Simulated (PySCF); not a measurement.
Gas-phase reaction: GeCl2 + 2 I2 = GeI2 + 2 ICl

Computed with PySCF (xtb for GFN2) and rigid-rotor harmonic-oscillator thermochemistry at 1 bar. † marks an energy on the PBE0/def2-TZVP geometry and frequencies; other levels use their own. CCSD(T) freezes the core. All species are closed-shell singlets. B3LYP is the form with VWN-RPA correlation. I: scalar-relativistic def2 core potential, no spin-orbit coupling. Ge: all electrons, no relativistic terms. CCSD(T) isn't extrapolated to the basis-set limit; its ΔH°(298 K) is 138.1 kJ in def2-SVP and 128.7 kJ in def2-TZVPP. The harmonic model lacks anharmonicity and excited electronic states, which grow with temperature; levels with a mode under 35 cm⁻¹ are left out. Soft modes under 120 cm⁻¹ make the harmonic entropy rough for GeI2.

```csv
level,"ΔE electronic, kJ","ΔH°(298 K), kJ","ΔS°(298 K), J/K","ΔG°(800 K), kJ"
B3LYP/def2-TZVP†,128,128,14,118
CCSD(T)/def2-SVP†,138,138,14,127
GFN2-xTB,113,113,13,103
HF/def2-TZVP†,149,149,14,138
PBE/def2-TZVP†,119,119,14,108
ωB97M-V/def2-TZVP†,135,135,14,125
```
ΔH° is lowest at GFN2-xTB and highest at HF/def2-TZVP†. No reference value is set beside these.
